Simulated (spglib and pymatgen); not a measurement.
## KMn6O12 structure problem

Space group I4/m (No. 87); a = 9.818 Å, b = 9.818 Å, c = 8.620 Å, α = 90.00°, β = 90.00°, γ = 90.00°

```tsv
atom	site	symmetry	x	y	z
K	4e	4..	0.0000	0.0000	0.2916
Mn	8h	m..	0.3333	0.1512	0.0000
Mn	16i	1	0.1662	0.3487	0.1664
O	8h	m..	0.0421	0.3373	0.0000
O	16i	1	0.2037	0.1551	0.1665
O	8h	m..	0.2980	0.3464	0.0000
O	16i	1	0.0421	0.3340	0.3328
```

Primitive lattice vectors (Å):
```
-4.9090   4.9090   4.3101
 4.9090  -4.9090   4.3101
 4.9090   4.9090  -4.3101
```

Question: Compute the reciprocal basis b1, b2, b3 (a_i·b_j = 2π δ_ij).

Answer: rows in 1/Å:
```
0.0000  0.6400  0.7289
0.6400  0.0000  0.7289
0.6400  0.6400  0.0000
```

Zone volume 0.5970 Å⁻³.

Question: How many irreducible k-points remain of a Γ-centred 5×5×5 mesh, with time reversal?

Answer: 21 of 125.

Structure: Materials Project mp-757832, relaxed with DFT. Worked out with spglib and pymatgen to 0.01 Å.
